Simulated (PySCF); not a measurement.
Gas-phase reaction: S6 + 3 N2 → 6 SN

Energies from PySCF, thermal terms from the rigid-rotor harmonic-oscillator model, ideal gas at 1 bar. † marks an energy on the PBE0/def2-TZVP geometry and frequencies. Open shells (unrestricted): SN (multiplicity 2); the rest are closed-shell singlets. Spin-orbit splitting is ignored; it lowers the true energy and changes the entropy of SN. B3LYP is the form with VWN-RPA correlation.

PBE/def2-TZVP† gives ΔH°(298 K) = 1532 kJ.

Problem. What do M06-2X/def2-TZVP†, PBE0/def2-SVP†, B3LYP/def2-TZVP† give?

Solution. M06-2X/def2-TZVP†: 1654 kJ; PBE0/def2-SVP†: 1622 kJ; B3LYP/def2-TZVP†: 1481 kJ. For scale, ΔH°(298 K) is 1532 kJ at this level, 1618 kJ at ωB97M-V/def2-TZVP†, and runs from 1135 to 1700 kJ over the 14 levels computed.
